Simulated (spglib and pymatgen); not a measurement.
Space group I4mm (No. 107); a = 4.8921 Å, b = 4.8921 Å, c = 10.7876 Å, α = 90.00°, β = 90.00°, γ = 90.00°

| atom | site | symmetry | x | y | z |
|---|---|---|---|---|---|
| Ba | 2a | 4mm | 0.0000 | 0.0000 | 0.9982 |
| Ga | 2a | 4mm | 0.0000 | 0.0000 | 0.3627 |
| Ga | 4b | 2mm. | 0.0000 | 0.5000 | 0.2586 |
| Sn | 2a | 4mm | 0.0000 | 0.0000 | 0.6218 |

### Question
Do the factor-group analysis of the Γ-point phonons.

### Answer
Point group 4mm, 5 atoms in the primitive cell, 15 modes. Γ = 4A1 + B1 + 5E. Acoustic: A1 + E. IR active: 3A1 + 4E. Raman active: 3A1 + B1 + 4E. Silent: none. (Labels as in phonopy's character tables, standard setting.)

Structure: Materials Project mp-1227967, relaxed with DFT. Worked out with spglib and pymatgen to 0.01 Å.
